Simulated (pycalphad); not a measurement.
Computed with pycalphad from the COST 507 light-alloy database (1999), at 1 atm. The database dates from 1999; later assessments differ in places, in temperatures and in the compounds included. Amounts are mole fractions of atoms.

Problem. Give the equilibrium state of Al-2.429Fe-3.456Mn (wt.%) at 930 K.

Solution. liquid, fraction 0.847, with 0.89 Fe, 0.96 Mn wt.%; AL6MN, fraction 0.153, with 9.9 Fe, 15.6 Mn wt.%.

Problem. Give the equilibrium state of Al-2.429Fe-3.456Mn (wt.%) at 650 K.

Solution. 
```
T = 650.00 K, P = 101325 Pa, N = 1 mol of atoms
G = -25481 J/mol, H = 5504 J/mol, S = 47.67 J/(mol K)  (SER reference)
chemical potentials (J/mol): Al -22376, Fe -136288, Mn -121064
phase             fraction      x(Al)      x(Fe)      x(Mn)
FCC_A1              0.7931     0.9999   9.55e-07   5.06e-05
AL6MN               0.2069     0.8571     0.0585     0.0844
```

Database names, with the compositions (at.%) that they take in these runs: AL6MN: Al 86 Mn 8 Fe 5. FCC_A1 is fcc.
